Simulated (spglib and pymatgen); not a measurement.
Simulated powder pattern, Cu Kα, λ = 1.54184 Å (kinematic, ideal powder, no thermal factors, no anomalous dispersion; the 14 strongest lines at most, above 1 %, up to 2θ = 90°):

```tsv
2θ (°)	I/Imax (%)
26.79	8.2
34.80	42
38.24	74
46.60	100
47.30	19
50.03	17
55.19	9.2
57.65	13
60.05	13
66.92	13
75.06	12
79.26	8.6
81.86	12
85.98	12
```

Problem. Pick the candidate that matches the pattern.
A. LaCoCu12, Fm-3c (No. 226), a = b = c = 11.5297 Å, α = β = γ = 90.00°
B. La3Cu3Sb4, I-43d (No. 220), a = b = c = 9.8909 Å, α = β = γ = 90.00°
C. LaMg2Cu9, P6₃/mmc (No. 194), a = b = 5.0383 Å, c = 16.0407 Å, α = β = 90.00°, γ = 120.00°
D. La(Co2B)6, R-3m, hexagonal axes (No. 166), a = b = 9.4190 Å, c = 7.3981 Å, α = β = 90.00°, γ = 120.00°

Solution. A, LaCoCu12, Fm-3c (No. 226), a = b = c = 11.5297 Å, α = β = γ = 90.00°

Other candidates: LaMg2Cu9, DFT-relaxed, Materials Project mp-510643; La3Cu3Sb4, DFT-relaxed, Materials Project mp-1105594; La(Co2B)6, DFT-relaxed, Materials Project mp-1106274.

Coordinates from mp-13486 of the Materials Project (computed, not measured). By spglib and pymatgen, symprec 0.01 Å.
